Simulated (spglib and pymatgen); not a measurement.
ScPt is modelled in the cubic space group Pm-3m (No. 221), the CsCl type structure, Pearson symbol cP2. Cell: a = b = c = 3.289 Å, α = β = γ = 90.00°. Sc on 1b has 8 Pt at 2.849 Å and 6 Sc at 3.289 Å. Pt on 1a sees 8 Sc at 2.849 Å and 6 Pt at 3.289 Å. (Neighbours: up to the widest gap in distance over summed covalent radii, below 1.35, at either atom.)

Task: List the strongest reflections for neutron radiation (λ = 1.5401 Å).

Result: Simulated powder pattern, neutron, λ = 1.5401 Å (kinematic, ideal powder, no thermal factors, coherent scattering alone; the 30 strongest lines at most, above 1 %, up to 2θ = 90°):

```
2θ (°)  I/Imax (%)          hkl
------  ----------  -----------
27.08          1.5        (100)
38.67          100        (110)
55.83           27        (200)
63.13          1.3        (210)
69.98           77        (211)
82.93           31        (220)
89.22          1.1  (221)+(300)
```

The structure is the DFT-relaxed one (GGA, GGA+U or r2SCAN) of Materials Project entry mp-892. Analysis: spglib and pymatgen, 0.01 Å.
